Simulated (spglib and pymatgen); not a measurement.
# CeCoGe2Ru: one structure

A powder of CeCoGe$_{2}$Ru is tetragonal.

Simulated powder pattern, Fe Kα, λ = 1.93735 Å (kinematic, ideal powder, no thermal factors, no anomalous dispersion; the 18 strongest lines at most, above 1 %, up to 2θ = 90°):

| 2θ (°) | I/Imax (%) |
|---|---|
| 21.84 | 3.0 |
| 29.22 | 9.8 |
| 38.61 | 13 |
| 43.18 | 84 |
| 44.54 | 6.9 |
| 44.79 | 100 |
| 55.74 | 63 |
| 60.38 | 15 |
| 63.77 | 22 |
| 64.17 | 2.3 |
| 73.02 | 38 |
| 74.00 | 6.1 |
| 82.22 | 23 |
| 82.77 | 21 |
| 89.72 | 19 |

What lattice and cell parameters give these lines?

Centring I, a = 4.1441 Å, b = 4.1441 Å, c = 10.2253 Å, α = 90.00°, β = 90.00°, γ = 90.00°. Lines: 21.84° (002), 29.22° (101), 38.61° (110), 43.18° (103), 44.54° (004), 44.79° (112), 55.74° (200), 60.38° (114), 63.77° (105), 64.17° (211), 73.02° (213), 74.00° (204), 82.22° (116), 82.77° (220), 89.72° (215). The structure behind the pattern has space group I-4m2 (No. 119); the lines alone need not fix it.

Structure: Materials Project mp-1226751, relaxed with DFT. By spglib and pymatgen, symprec 0.01 Å.
